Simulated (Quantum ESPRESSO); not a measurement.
```xyz
10
Lattice="0.0000 5.9753 5.9753 5.9753 0.0000 5.9753 5.9753 5.9753 0.0000" Properties=species:S:1:pos:R:3 pbc="T T T"
Cs     8.9629     8.9629     8.9629
Cs     2.9876     2.9876     2.9876
In     5.9753     5.9753     5.9753
Bi     0.0000     0.0000     0.0000
Br     2.8865     5.9753     5.9753
Br     9.0640     5.9753     5.9753
Br     5.9753     2.8865     5.9753
Br     5.9753     9.0640     5.9753
Br     5.9753     5.9753     2.8865
Br     5.9753     5.9753     9.0640
```
Geometry: a computed entry of the Materials Project; it was not checked against measured cells. It is Cs2InBiBr6 in Fm-3m; whether this form has been observed was not checked. Stability against distortions was not tested.

A lattice sum over point charges, one formal value an element (Cs +1, In +1, Bi +3, Br -1), with no Sternheimer factor, costs far less than a self-consistent run. Taken along the main axis of each site's self-consistent tensor, it gives:

| site | V along that axis, point charges (a.u.) |
|---|---|
| Br (atoms 5, 6, 7, 8, 9, 10) | 0.032 |

Problem. How do the values of the PAW reconstruction of the field gradient on a scalar-relativistic PBE ground state (a modified build of Quantum ESPRESSO, JTH datasets) compare?

Solution. 
```json
[
 {"site": "Br", "Vzz, PAW (a.u.)": "2.596", "PAW over point charges": "80"}
]
```
  Cores are frozen. Against all-electron runs on small test molecules, this scheme's |Vzz| missed by −5 % on Br.
